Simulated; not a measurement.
**Short convergence ladders for PbO (P4mm, 4 atoms in the cell)**

```yaml
crystal:
  lattice:
    - [3.99194, 0.00000, 0.00000]
    - [0.00000, 3.99194, 0.00000]
    - [0.00000, 0.00000, 5.03506]
  atoms:
    - { symbol: Pb, position: [0.50000, 0.00000, 0.77493] }
    - { symbol: Pb, position: [0.00000, 0.50000, 0.23500] }
    - { symbol: O, position: [0.50000, 0.50000, 0.00000] }
    - { symbol: O, position: [0.00000, 0.00000, 0.00000] }
```

Base method: PBE, PAW files (plane waves).

Base settings: basis.ecutwfc = 420 eV; kpoints.mp_grid.grid = 6 6 5; hamiltonian.xc = pbe; hamiltonian.pseudopotentials = {kind: paw} (the program's default PAW files); scf.occupations.method = fermi_dirac; scf.occupations.width = 0.02 eV.

The count of work is k-points × plane waves × bands × iterations; it is no time. 

**The cutoff for other potential files**

Level: DFT, PBE, plane waves, norm-conserving files (source: dft).

In this ladder: hamiltonian.pseudopotentials = {kind: nc, source: dft}.

The second cell is the first with its lattice scaled by 0.98.

The mesh stays at the base's, so the ladder's end is converged at best in this setting alone.

The first pressure column holds the program's estimate of the finite-basis (Pulay) stress, which hides part of the cutoff error; the other is without it.

Only quantities that move along the ladder and can be compared are tabulated.

```tsv
basis.ecutwfc	free energy less the last step's (meV/atom)	energy of the compressed cell less the first (meV/atom)	pressure (GPa)	pressure without the Pulay estimate (GPa)	largest difference of a force vector from the last step's (eV/Å)	count of work / last
560 eV	2942.32	84.09	7.65	-59.22	0.401	0.13
680 eV	1145.09	61.99	5.81	-29.40	0.114	0.16
870 eV	169.10	61.26	5.25	-3.84	0.014	0.21
1055 eV	12.59	61.57	5.28	4.09	0.001	0.28
1240 eV	0.64	61.45	5.27	5.25	0.000	0.36
1490 eV	0.36	61.45	5.27	5.26	0.000	0.47
1860 eV	0.18	61.45	5.28	5.27	0.000	0.65
2480 eV	0.00	61.45	5.28	5.27	0.000	1.0
```

Coarsest basis.ecutwfc that holds the energy of the compressed cell less the first within 2 meV/atom of the last step, with all finer ones: 680 eV, at 0.16 of the last step's count of work; the step before is off by 23 meV/atom.

Coarsest basis.ecutwfc that holds the forces within 0.005 eV/Å of the last step, with all finer ones: 1055 eV, at 0.28 of the last step's count of work; the step before is off by 0.014 eV/Å.

Coarsest basis.ecutwfc that holds the free energy within 1 meV/atom of the last step, with all finer ones: 1240 eV, at 0.36 of the last step's count of work; the step before is off by 13 meV/atom.

The energy difference between the two cells stays within 1 meV/atom of the last step's from 680 eV on, the total only from 1240 eV on: much of the error is common to both cells and cancels.

At the lowest cutoff the pressure without the Pulay estimate lies 64.5 GPa under the last step's, the usual sign of Pulay stress in an incomplete plane-wave basis.

**The relaxed cell against the cutoff**

On PbO (P4/nmm, 4 atoms in the cell): atoms on their sites.

In this ladder: relax = cell and atoms.

The mesh stays at the base's, so the ladder's end is converged at best in this setting alone.

Only quantities that move along the ladder and can be compared are tabulated.

```tsv
basis.ecutwfc	relaxed volume (Å³/atom)	relaxation steps
295 eV	23.322	90
355 eV	22.996	24
420 eV	23.065	15
505 eV	23.105	10
630 eV	23.089	8
840 eV	23.106	8
```

Coarsest basis.ecutwfc that holds the relaxed volume within 0.046 Å³/atom of the last step, with all finer ones: 420 eV; the step before is off by 0.11 Å³/atom.

At the lowest cutoff the cell relaxes to a volume 0.9 % larger than at the highest. The program relaxes on a stress corrected for the finite basis.

On the base run: the starting cell has typed, rounded lattice constants, without a prior relaxation at this level. Its lattice was rescaled by up to half a per cent. One atom was moved a little off its site on purpose.

Left out of this page: 2 runs of the series failed or unconverged.

Keys are those of the program.
